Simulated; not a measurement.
A set of cells, compared by their density of states at the Fermi level.

Cell A: a slab of Cu (fcc, Fm-3m) cut along (100), 4 atoms, square cell of 2.57 Å (6.6 Å²), symmetry P4/nmm, 5.3 Å thick under 16 Å of vacuum, in-plane vectors held at the crystal's; planes from bottom to top: Cu × 4; all atoms within 0.5 Å of the crystal's sites, so no reconstruction; spin state with PBE: run without spin, k-point mesh 18×18×1.
```xyz
4
Lattice="2.5661 0.0000 0.0000 0.0000 2.5661 0.0000 0.0000 0.0000 21.4435" Properties=species:S:1:pos:R:3 pbc="T T T"
Cu     1.2830     1.2830     8.0469
Cu     0.0000     0.0000     9.8068
Cu     1.2830     1.2830    11.6367
Cu     0.0000     0.0000    13.3966
```

Cell B: a slab of Cu (fcc, Fm-3m) cut along (100), 8 atoms, square cell of 2.57 Å (6.6 Å²), symmetry P4/nmm, 12.6 Å thick under 16 Å of vacuum, in-plane vectors held at the crystal's; planes from bottom to top: Cu × 8; all atoms within 0.5 Å of the crystal's sites, so no reconstruction; spin state with PBE: run without spin, k-point mesh 18×18×1.
```
CELL_PARAMETERS angstrom
      2.56607     0.00000     0.00000
      0.00000     2.56607     0.00000
      0.00000     0.00000    28.70141
ATOMIC_POSITIONS crystal
  Cu 0.50000 0.50000 0.28039
  Cu 0.00000 0.00000 0.34164
  Cu 0.50000 0.50000 0.40510
  Cu 0.00000 0.00000 0.46841
  Cu 0.50000 0.50000 0.53159
  Cu 0.00000 0.00000 0.59490
  Cu 0.50000 0.50000 0.65836
  Cu 0.00000 0.00000 0.71961
```

Plane-wave PAW calculations with the program, its PAW set soft_1, cutoff 420 eV, 500 eV for r2SCAN. The structures are at rest with PBE, within the held lattices; other levels are single points on them. Neutral cells; Fermi-Dirac smearing of at most 0.10 eV in the solids, energies taken to zero width. The lattices are those relaxed with PBE, so at other levels the solids can be strained, which adds to the spread. The structures are the rest points that the relaxations reached, not proven lowest. Values are for these cell sizes. A dispersion term ran beside these levels; it doesn't touch the electrons. Both spins, broadened by a Gaussian of 0.2 eV on the run's mesh.

**Question.** Predict the density of states at the Fermi level (states/eV per atom) of each cell with PBE.

**Answer.** 
| system | PBE |
|---|---|
| A | 0.36 |
| B | 0.31 |

With PBE the value of A exceeds that of B by 0.05 states/eV per atom.

**Question.** And at the other levels?

**Answer.** 
| system | r2SCAN |
|---|---|
| A | 0.34 |
| B | 0.30 |

With r2SCAN the value of A exceeds that of B by 0.04 states/eV per atom.
